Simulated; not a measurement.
A self-consistent single point of BeO (P6_3mc, 4 atoms in the cell) with the unnamed code

Method of the run: PBE, PAW files (plane waves; the unnamed code).

Input:

Input for the unnamed code:
```yaml
# BeO
crystal:
  lattice:
    - [2.694280, 0.000000, 0.000000]
    - [-1.347140, 2.333315, 0.000000]
    - [0.000000, 0.000000, 4.376020]
  atoms:
    - { symbol: Be, position: [0.333333, 0.666667, 0.000160] }
    - { symbol: Be, position: [0.666667, 0.333333, 0.500160] }
    - { symbol: O, position: [0.333333, 0.666667, 0.377340] }
    - { symbol: O, position: [0.666667, 0.333333, 0.877340] }
basis:
  ecutwfc: 420.0
kpoints:
  mp_grid: { grid: [11, 11, 6] }
hamiltonian:
  xc: pbe
  pseudopotentials: { paw: { folder: ./paw }, kind: paw }
scf:
  occupations: { method: fermi_dirac, width: 0.02 }
output:
  forces: true
  eigenvalues: true
  stress: true
```

Log, with long lists cut:

```
WARN the atoms were moved onto the symmetric positions of the space group found under crystal.symmetry.tolerance 1.0e-5 (fractional …
WARN dft: RAYON_NUM_THREADS=1 ignored (pool sized by the plan → 1); use --threads N
Pseudopotentials: kind: paw
Pseudopotential: Be, paw, valence charge 2
Pseudopotential: O, paw, valence charge 6
Crystal: 4 atoms, lattice volume = 27.510 Å³
Basis set: ecut = 420 eV, 549 PW (Γ), exchange–correlation on 40×40×60 points (8 copies of the dense FFT grid, shifted against one another)
Bands: 12, of which v1, the nominal top of the filled ones, is band 8 counted from 1 (7 counted from 0)
Symmetry: 12 space group operations
Space group: P63mc (ITA 186), of the structure as read, at distance tolerance 3.0e-5 Å
k-points: 64 of 726 (time reversal used)
Initial density: superposition of atomic densities (chi_scale 0.1, normalization cell, long waves kept (reshape's long-wave potential 0.00 eV rms))
Initial wavefunctions: pseudopotential atomic-orbital guess
Eigensolver: davidson
Functional: x = pbe(κ = 0.804, μ = 0.2195149727645171), c = pbe(β = 0.06672455060314922)
SCF iter   1: F=—  HF=-1327.430028 eV  |F-HF|=—  |Δ(HF+E_count)|=         —  Δρ=1.27e-1  dr2=3.97e0  ethr=3.10e-3  ⟨swp⟩=6.2  Hψ=4726  notcnv=0
all-band conjugate gradients solve this SCF's bands
preconditioner: auto → none
SCF iter   2: F=—  HF=-1326.502018 eV  |F-HF|=—  |Δ(HF+E_count)|=   9.28e-1  Δρ=6.36e-2  dr2=4.99e-1  ethr=3.10e-3  ⟨swp⟩=2.2  Hψ=2067  notcnv=0
SCF iter   3: F=—  HF=-1326.395679 eV  |F-HF|=—  |Δ(HF+E_count)|=   1.06e-1  Δρ=2.03e-2  dr2=6.46e-2  ethr=3.10e-3  ⟨swp⟩=2.3  Hψ=1500  notcnv=0
SCF iter   4: F=—  HF=-1326.410917 eV  |F-HF|=—  |Δ(HF+E_count)|=   1.52e-2  Δρ=1.92e-3  dr2=7.42e-4  ethr=4.04e-4  ⟨swp⟩=2.1  Hψ=1072  notcnv=0
SCF iter   5: F=—  HF=-1326.411462 eV  |F-HF|=—  |Δ(HF+E_count)|=   5.45e-4  Δρ=2.21e-4  dr2=5.33e-6  ethr=4.64e-6  ⟨swp⟩=2.2  Hψ=1456  notcnv=0
SCF iter   6: F=—  HF=-1326.411814 eV  |F-HF|=—  |Δ(HF+E_count)|=   3.52e-4  Δρ=9.75e-6  dr2=1.06e-8  ethr=6.25e-10  ⟨swp⟩=4.1  Hψ=4432  notcnv=0
SCF iter   7: F=-1326.411814 eV  HF=-1326.411814 eV  |F-HF|=1.73e-10  |Δ(HF+E_count)|=   7.33e-9  Δρ=1.81e-6  dr2=3.22e-10  ethr=6.61e-11  ⟨swp⟩=1.1  Hψ=2428  notcnv=0
SCF 1 converged in 7 iterations: F = -1326.411814 eV  dr2 = 3.22e-10
SCF converged after 7 iterations
Free energy (F): -1326.411814 eV
Harris-Foulkes:  -1326.411814 eV  (|F-HF|=1.73e-10)
Internal energy: -1326.411814 eV  (E = F + TS)
E sigma→0 (E₀):  -1326.411814 eV
Fermi energy:    9.765988 eV
--- Per-component energies (eV) ---
  E_band       = -6.088707
  E_kinetic    = 387.086200
  E_local      = -671.089018  (includes V_loc(G=0)·N_el)
  E_nonlocal   = 113.400180
  E_hartree    = 241.564101
  E_xc         = -185.754005
  E_vxc        = -226.474616  (∫ρ·V_xc dr)
  E_paw        = -445.201816  (= ΣΔE_a)
  E_vpaw       = -92.141724  (= ΣTr[D̂ρ^β])
  E_aug_tail   = 0.001616  (compensation charges beyond the density's cutoff)
  E_ewald      = -766.419072
  E_smearing   = -0.000000  (= −TS)
  E_closure    = -0.000000  (closes the sum)
  Σ components = -1326.411814   (vs F -1326.411814, Δ=0.00e0)
--- Forces (eV/Å), atoms counted from 1 ---
  atom   1  Be     0.00000000    -0.00000000    -0.02370798
  atom   2  Be     0.00000000     0.00000000    -0.02370798
  atom   3  O      0.00000000     0.00000000     0.02369810
  atom   4  O     -0.00000000    -0.00000000     0.02369810
  max |Σ_I F_I| component: 1.98e-5 eV/Å
--- Stress (GPa, compression-positive) ---
        4.117446       0.000000       0.000000
        0.000000       4.117446       0.000000
        0.000000       0.000000       4.307261
  P = ⅓ Tr σ = 4.1807 GPa (41.807 kbar)
  The stress holds the Pulay correction. Without it, at fixed plane waves, as pw.x and ABINIT print it: P = 3.6605 GPa
--- Band table (eV; the first three rows and the last of 64) ---
  k-point 0: bands = ["-12.7799", "-10.9635", "-0.3354", "4.9267", "4.9267", "5.9050", "5.9050", "5.9262", "13.5920", "17.5990", "20.2654", "20.2654"]
  k-point 1: bands = ["-12.6844", "-11.1237", "0.0474", "4.9886", "4.9886", "5.3957", "5.8358", "5.8358", "13.9626", "17.3694", "20.3312", "20.3312"]
  k-point 2: bands = ["-12.4098", "-11.5221", "1.0880", "4.1018", "5.1601", "5.1601", "5.6489", "5.6489", "14.8325", "16.7386", "20.5615", "20.5615"]
  k-point 63: bands = ["-10.6210", "-10.6210", "1.1568", "1.1568", "1.9461", "1.9461", "4.6317", "4.6317", "17.1381", "17.1381", "18.5466", "18.5466"]
```

The run converged in 7 iterations.

The starting cell comes from a database of computed structures (which also holds hypothetical and non-ambient phases and stackings), without a prior relaxation at this level. With a pressure of about 4 GPa the cell is away from its equilibrium volume at this level. The unnamed code's pressure includes its estimate of the finite-basis (Pulay) stress. Without the estimate this run gives 3.66 GPa.
